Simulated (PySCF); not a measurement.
Gas-phase reaction: 4 SiHCl2 = 2 SiH2Cl + 2 SiCl2 + Cl2

Computed with PySCF (xtb for GFN2) and rigid-rotor harmonic-oscillator thermochemistry at 1 bar. † marks an energy on the PBE0/def2-TZVP geometry and frequencies; other levels use their own. MP2 and CCSD(T) freeze the core. Open shells (unrestricted): SiHCl2 (multiplicity 2), SiH2Cl (multiplicity 2); the rest are closed-shell singlets. GFN2 has no spin-polarisation term. SiHCl2, SiH2Cl: computed as isolated molecules; such fragments, hydroxides, amides, oligomers or adducts are transient or little studied in the gas. MP2 isn't extrapolated to the basis-set limit; its ΔH°(298 K) is 355.5 kJ in def2-SVP and 355.9 kJ in def2-TZVPP. CCSD(T) isn't extrapolated to the basis-set limit; its ΔH°(298 K) is 306.4 kJ in def2-SVP and 314.9 kJ in def2-TZVPP. The harmonic model lacks anharmonicity and excited electronic states, which grow with temperature; levels with a mode under 35 cm⁻¹ are left out.

ΔH° and ΔS° at 298 K: CCSD(T)/def2-SVP† 306 kJ, 124 J/K; CCSD(T)/def2-TZVPP† 315 kJ, 124 J/K; GFN2-xTB 205 kJ, 118 J/K; MP2/def2-TZVPP† 356 kJ, 124 J/K.

Task: With the heat capacities included, give log10 K (1 bar) at 800, 1000, 1600, 1800, 2000 K from CCSD(T)/def2-SVP†, CCSD(T)/def2-TZVPP†, GFN2-xTB, MP2/def2-TZVPP†.

Result: 
```csv
T (K),CCSD(T)/def2-SVP†,CCSD(T)/def2-TZVPP†,GFN2-xTB,MP2/def2-TZVPP†
800,-13.6,-14.2,-7.4,-16.8
1000,-9.7,-10.1,-4.8,-12.3
1600,-3.8,-4.1,-1.0,-5.5
1800,-2.8,-3.0,-0.3,-4.2
2000,-1.9,-2.2,0.3,-3.2
```
